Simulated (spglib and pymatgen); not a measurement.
**Ti$_{5}$SiSb$_{2}$ structure problem**

A powder of Ti₅SiSb₂ is tetragonal.

Simulated powder pattern, Ag Kα, λ = 0.560885 Å (kinematic, ideal powder, no thermal factors, no anomalous dispersion; the 18 strongest lines at most, above 1 %, up to 2θ = 30°):

```
2θ (°)  I/Imax (%)
------  ----------
6.17           7.7
9.35            56
12.62           25
12.81           18
13.12           29
13.83           22
14.06           27
14.23          100
17.70           11
17.84           20
18.24           18
20.22          7.6
21.95          8.4
22.10           10
22.93           24
25.40           13
25.78           12
25.88           14
```

Question: What lattice and cell parameters give these lines?

Answer: Centring I, a = 10.4152 Å, b = 10.4152 Å, c = 5.1031 Å, α = 90.00°, β = 90.00°, γ = 90.00°. Lines: 6.17° (200), 9.35° (211), 12.62° (002), 12.81° (321), 13.12° (330), 13.83° (420), 14.06° (202), 14.23° (411), 17.70° (402), 17.84° (521), 18.24° (332), 20.22° (213), 21.95° (710)+(550), 22.10° (532), 22.93° (413), 25.40° (004)+(712), 25.78° (642)+(114), 25.88° (811)+(741). The structure behind the pattern has space group I4/mcm (No. 140); the lines alone need not fix it.

Coordinates from mp-1208204 of the Materials Project (computed, not measured). By spglib and pymatgen, symprec 0.01 Å.
